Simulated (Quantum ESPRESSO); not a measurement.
Cost against accuracy: conv_thr for Te2Ru (P1, 6 atoms in the cell)

```
CELL_PARAMETERS angstrom
      5.29150     0.00000     0.00000
      0.00000     6.40430     0.00000
      0.00000     0.00000     4.01180
ATOMIC_POSITIONS crystal
  Ru 0.98746 0.99330 0.99585
  Ru 0.49861 0.50285 0.49773
  Te 0.22324 0.36295 0.00008
  Te 0.78151 0.63255 0.99911
  Te 0.72305 0.13659 0.49430
  Te 0.28613 0.87177 0.51294
```

Computed with PBEsol, GBRV 1.5 ultrasoft (PBESOL) pseudopotentials (plane waves; Quantum ESPRESSO).

Base settings: ecutwfc = 40 Ry; ecutrho = 320 Ry; occupations = smearing; smearing = fermi-dirac; degauss = 0.0099958 Ry; potentials = {Ru: ru_pbesol_v1.2.uspp.F.UPF, Te: te_pbesol_v1.uspp.F.UPF}; K_POINTS = automatic 3 3 4 0 0 0; conv_thr = 1e-09 Ry; mixing_beta = 0.3.

Misses are taken against the tightest run, 7.3e-14 Ry, which need not be fully converged itself. The energy is the free energy per atom.

The count of work is k-points × plane waves × bands × iterations; it is no time, and leaves out set-up, grids and terms that scale otherwise. Core times come from one kind of shared machine and are given to one figure; runs under 30 s give none.

The starting cell comes from a database of published, mostly measured structures (it also holds non-ambient and calculated ones), without a prior relaxation at this level. Its atoms were displaced at random from the sites of space group no. 58. Spin polarisation is off. In the base run, forces exceed 1 eV/Å. Without a gap this mesh is coarse (it stands for a supercell whose shortest vector is 16 Å).

The runs (conv_thr): 0.0073 Ry | 0.00073 Ry | 7.3e-05 Ry | 7.3e-06 Ry | 7.3e-07 Ry | 7.3e-08 Ry | 1e-09 Ry | 7.3e-10 Ry | 7.3e-12 Ry | 7.3e-14 Ry.

**Question.** Which is the coarsest setting among those run that, with all tighter ones, holds the energy within 2 meV/atom of the reference, and what does it save?

**Answer.** 0.00073 Ry, off by 0.50 meV/atom; it needs 0.32 of the reference's count of work and about 0.4 of the reference's time.

**Question.** What does the step from 0.0073 Ry to 7.3e-12 Ry buy?

**Answer.** It takes the miss in the energy from 6.9 to 0.00 meV/atom, for 4.0 times the count of work and roughly 2 times the time.

| conv_thr | energy less reference (meV/atom) | pressure less reference (GPa) | count of work / reference | core time / reference (rough) |
|---|---|---|---|---|
| 0.0073 Ry | 6.91 | -5.96 | 0.21 | 0.5 |
| 0.00073 Ry | 0.50 | 0.12 | 0.32 | 0.4 |
| 7.3e-05 Ry | 0.07 | -0.30 | 0.37 | 0.5 |
| 7.3e-06 Ry | 0.00 | 0.06 | 0.47 | 0.6 |
| 7.3e-07 Ry | 0.00 | 0.06 | 0.47 | 0.5 |
| 7.3e-08 Ry | 0.00 | 0.01 | 0.58 | 0.8 |
| 1e-09 Ry | 0.00 | 0.00 | 0.68 | 1 |
| 7.3e-10 Ry | 0.00 | 0.00 | 0.68 | 0.9 |
| 7.3e-12 Ry | 0.00 | 0.00 | 0.84 | 1 |
| 7.3e-14 Ry | 0.00 | 0.00 | 1.0 | 1 |
